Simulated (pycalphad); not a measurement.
# Effect of Ta content in Ti-Ta

Computed with pycalphad from the COST 507 light-alloy database (1999), at 1 atm. The database dates from 1999; later assessments differ in places, in temperatures and in the compounds included. Phase fractions are per mole of atoms. Kinetics are ignored, which matters at the lower temperatures.

```json
[
 {"alloy": "Ti-0.1Ta (at.%)", "liquidus (K)": "1942", "first solid": "BCC_A2", "solidus (K)": "1942", "phases at 1050 K": "HCP_A3 1.00"},
 {"alloy": "Ti-0.41Ta (at.%)", "liquidus (K)": "___", "first solid": "BCC_A2", "solidus (K)": "___", "phases at 1050 K": "HCP_A3 1.00"},
 {"alloy": "Ti-0.62Ta (at.%)", "liquidus (K)": "1949", "first solid": "BCC_A2", "solidus (K)": "1946", "phases at 1050 K": "HCP_A3 1.00"},
 {"alloy": "Ti-0.82Ta (at.%)", "liquidus (K)": "1952", "first solid": "BCC_A2", "solidus (K)": "1948", "phases at 1050 K": "HCP_A3 1.00"},
 {"alloy": "Ti-1.23Ta (at.%)", "liquidus (K)": "1957", "first solid": "BCC_A2", "solidus (K)": "1951", "phases at 1050 K": "HCP_A3 1.00"},
 {"alloy": "Ti-1.64Ta (at.%)", "liquidus (K)": "1962", "first solid": "BCC_A2", "solidus (K)": "1954", "phases at 1050 K": "HCP_A3 1.00"}
]
```

Question: Complete the blanks.

Answer: 
- Ti-0.41Ta (at.%), liquidus (K): 1946
- Ti-0.41Ta (at.%), solidus (K): 1944

BCC_A2 is bcc; HCP_A3 is hcp.
